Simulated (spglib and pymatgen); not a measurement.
Space group Imma (No. 74); a = 7.2906 Å, b = 7.3591 Å, c = 10.3153 Å, α = β = γ = 90.00°

| atom | site | symmetry | x | y | z |
|---|---|---|---|---|---|
| Y | 4c | .2/m. | 0.2500 | 0.2500 | 0.2500 |
| Y | 4a | 2/m.. | 0.0000 | 0.0000 | 0.0000 |
| Fe | 4d | .2/m. | 0.2500 | 0.2500 | 0.7500 |
| Sb | 4b | 2/m.. | 0.0000 | 0.0000 | 0.5000 |
| O | 4e | mm2 | 0.0000 | 0.2500 | 0.4202 |
| O | 4e | mm2 | 0.0000 | 0.7500 | 0.1623 |
| O | 16j | 1 | 0.2045 | 0.0357 | 0.6259 |
| O | 4e | mm2 | 0.0000 | 0.2500 | 0.1272 |

**Question.** How many optical modes are there at Γ, of which symmetry, and which show in IR and Raman spectra?

**Answer.** Point group mmm, 22 atoms in the primitive cell, 66 modes. Γ = 6Ag + 3B1g + 6B2g + 6B3g + 7Au + 14B1u + 12B2u + 12B3u. Acoustic: B1u + B2u + B3u. IR active: 13B1u + 11B2u + 11B3u. Raman active: 6Ag + 3B1g + 6B2g + 6B3g. Silent: 7Au. (Labels as in phonopy's character tables, standard setting.)

**Question.** State what symmetry allows for the dielectric, piezoelectric and elastic tensors.

**Answer.** Point group: mmm
Centre of inversion: yes
Chiral (Sohncke) group: no
Spontaneous polarisation: forbidden
Dielectric tensor: 3 independent; non-zero ε11, ε22, ε33
Piezoelectric tensor: all zero
Elastic tensor: 9 independent; non-zero C11, C12, C13, C22, C23, C33, C44, C55, C66

(Cartesian frame: a along x, b in the xy plane; Voigt indices.)

The structure is the DFT-relaxed one (GGA, GGA+U or r2SCAN) of Materials Project entry mp-1216121. By spglib and pymatgen, symprec 0.01 Å.
